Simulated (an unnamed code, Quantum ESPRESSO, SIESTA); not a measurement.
# SrHI (P1, 6 atoms in the cell) computed with different codes at matched settings

Self-consistent single point.

```yaml
crystal:
  lattice:
    - [4.28957, 0.00000, 0.00000]
    - [0.00000, 4.28957, 0.00000]
    - [0.00000, 0.00000, 9.09781]
  atoms:
    - { symbol: Sr, position: [0.99513, 0.49668, 0.14169] }
    - { symbol: Sr, position: [0.49912, 0.99991, 0.85416] }
    - { symbol: H, position: [0.50918, 0.49842, 0.00064] }
    - { symbol: H, position: [0.99584, 0.00235, 0.00108] }
    - { symbol: I, position: [0.99964, 0.50069, 0.68505] }
    - { symbol: I, position: [0.50110, 0.00195, 0.31738] }
```

Shared settings, as the unnamed code writes them: kpoints.mp_grid.grid = 6 6 3; scf.occupations.method = fixed. Potentials and cutoffs stand in the table.

| code | model | pressure (GPa) | largest force (eV/Å) | gap on the mesh (eV) | cutoff |
|---|---|---|---|---|---|
| unnamed code | LDA (PW92), default PAW files made with PBE | -2.68 | 0.258 | 3.311 | default |
| Quantum ESPRESSO | LDA (PW92), PseudoDojo standard norm-conserving (LDA) pseudopotentials | -2.66 | 0.259 | 3.311 | 75 Ry |
| SIESTA | LDA PW92, numerical atomic orbitals DZP, PseudoDojo LDA standard norm-conserving potentials (rewritten from UPF to PSML) | -1.16 | 0.464 | 3.419 | grid 350 Ry |

Size of the force on each atom (eV/Å): Sizes of forces hide their directions.

```
code                Sr1    Sr2     H3     H4     I5     I6
----------------  -----  -----  -----  -----  -----  -----
unnamed           0.196  0.028  0.138  0.081  0.201  0.258
Quantum ESPRESSO  0.194  0.029  0.137  0.081  0.202  0.259
SIESTA            0.464  0.143  0.234  0.135  0.142  0.090
```

Gaps are read on the mesh. Another mesh or the band path gives a smaller gap, so these values are not converged in the mesh.

On the unnamed code's run: spin-orbit coupling is off.

The spread over the programs that give each value: pressure within 1.52 GPa; largest force within 0.206 eV/Å; gap on the mesh within 0.108 eV.

SIESTA uses small atom-centred bases, whose incompleteness enters pressures, forces and empty levels differently from a plane-wave cutoff. The unnamed code's pressure is given at a fixed set of plane waves, as the other plane-wave codes print theirs; with its correction for the finite basis it is -2.64 GPa. In the pressure, SIESTA (by 1.51) lies more than 1 GPa from the median of the plane-wave programs. In the force vectors, SIESTA (by 0.343) lies more than 0.08 eV/Å from the median of the plane-wave programs.

On the base mesh (4 4 2) the same programs gave: the unnamed code pressure -2.65 GPa, gap on the mesh 3.132 eV; Quantum ESPRESSO pressure -2.64 GPa, gap on the mesh 3.131 eV; SIESTA pressure -1.14 GPa, gap on the mesh 3.248 eV.

The values differ from the base mesh's, so the mesh still matters here: the table compares the programs at equal settings.

The starting cell comes from a database of computed structures (which also holds hypothetical and non-ambient phases and stackings), without a prior relaxation at this level. Its atoms were displaced at random from the sites of space group no. 129.

Left out of this page: CP2K (on another mesh).

Keys are those of the unnamed code.
